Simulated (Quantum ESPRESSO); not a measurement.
# Quadrupole interaction in Cs2RbSbI6

```xyz
10
Lattice="0.0000 6.5246 6.5246 6.5246 0.0000 6.5246 6.5246 6.5246 0.0000" Properties=species:S:1:pos:R:3 pbc="T T T"
Cs     9.7868     9.7868     9.7868
Cs     3.2623     3.2623     3.2623
Rb     6.5246     6.5246     6.5246
Sb     0.0000     0.0000     0.0000
I      3.0310     6.5246     6.5246
I     10.0181     6.5246     6.5246
I      6.5246     3.0310     6.5246
I      6.5246    10.0181     6.5246
I      6.5246     6.5246     3.0310
I      6.5246     6.5246    10.0181
```
The geometry is a computed Materials Project entry, not a measured one. It is Cs2RbSbI6 in Fm-3m; whether this form has been observed was not checked. Stability against distortions was not tested.

Computed: field gradients by a PBE PAW density (pw.x of a modified build of Quantum ESPRESSO, JTH datasets) with the all-electron reconstruction of Petrilli and co-workers, 20 Ha, k-mesh 3×3×3 through Γ.

| site | site symmetry | Vzz (10²¹ V/m²) | η_Q | ∣C_Q∣ (MHz) |
|---|---|---|---|---|
| Cs (atoms 1, 2) | -43m | 0 | – | 0 (¹³³Cs) |
| Rb (atom 3) | m-3m | 0 | – | 0 (⁸⁵Rb) |
| Sb (atom 4) | m-3m | 0 | – | 0 (¹²¹Sb) |
| I (atoms 5, 6, 7, 8, 9, 10) | 4mm | 38.00 | 0.00 | 640 (¹²⁷I) |

Quadrupole moments taken as inputs (sizes, barn, from the tables of PySCF and pymatgen): ¹³³Cs 0.00343, ⁸⁵Rb 0.276, ¹²¹Sb 0.543, ¹²⁷I 0.696.

Convention: |Vzz| is the largest principal value, η_Q = (Vxx − Vyy)/Vzz, |C_Q| = |eQVzz/h|. Cores are frozen. I had no test against all-electron runs. Spin–orbit coupling is left out, a limit on I.
